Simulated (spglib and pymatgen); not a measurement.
**ErInNi₄: one structure**

```cif
data_Er4In4Ni16
_chemical_formula_sum 'Er4 In4 Ni16'
_space_group_name_H-M_alt 'F-43m'
_space_group_IT_number 216
_space_group_name_Hall 'F -4 2 3'
_cell_length_a 6.94817
_cell_length_b 6.94817
_cell_length_c 6.94817
_cell_angle_alpha 90.000
_cell_angle_beta 90.000
_cell_angle_gamma 90.000
loop_
_atom_site_label
_atom_site_type_symbol
_atom_site_symmetry_multiplicity
_atom_site_Wyckoff_symbol
_atom_site_fract_x
_atom_site_fract_y
_atom_site_fract_z
_atom_site_occupancy
Er1 Er 4 c 0.25000 0.25000 0.25000 1
In1 In 4 a 0.00000 0.00000 0.00000 1
Ni1 Ni 16 e 0.62596 0.62596 0.62596 1
```

Question: Compute the powder pattern for Ag Kα radiation (λ = 0.560885 Å).

Answer: Simulated powder pattern, Ag Kα, λ = 0.560885 Å (kinematic, ideal powder, no thermal factors, no anomalous dispersion; the 30 strongest lines at most, above 1 %, up to 2θ = 30°):

```json
[
 {"2θ (°)": "8.02", "I/Imax (%)": "8.5", "hkl": "(111)"},
 {"2θ (°)": "9.26", "I/Imax (%)": "2.2", "hkl": "(200)"},
 {"2θ (°)": "13.11", "I/Imax (%)": "56", "hkl": "(220)"},
 {"2θ (°)": "15.39", "I/Imax (%)": "100", "hkl": "(311)"},
 {"2θ (°)": "16.07", "I/Imax (%)": "18", "hkl": "(222)"},
 {"2θ (°)": "20.27", "I/Imax (%)": "3.2", "hkl": "(331)"},
 {"2θ (°)": "20.80", "I/Imax (%)": "1.1", "hkl": "(420)"},
 {"2θ (°)": "22.81", "I/Imax (%)": "24", "hkl": "(422)"},
 {"2θ (°)": "24.21", "I/Imax (%)": "35", "hkl": "(511)+(333)"},
 {"2θ (°)": "26.40", "I/Imax (%)": "26", "hkl": "(440)"},
 {"2θ (°)": "27.63", "I/Imax (%)": "2.6", "hkl": "(531)"},
 {"2θ (°)": "29.58", "I/Imax (%)": "10", "hkl": "(620)"}
]
```

Coordinates from mp-1024983 of the Materials Project (computed, not measured). By spglib and pymatgen, symprec 0.01 Å.
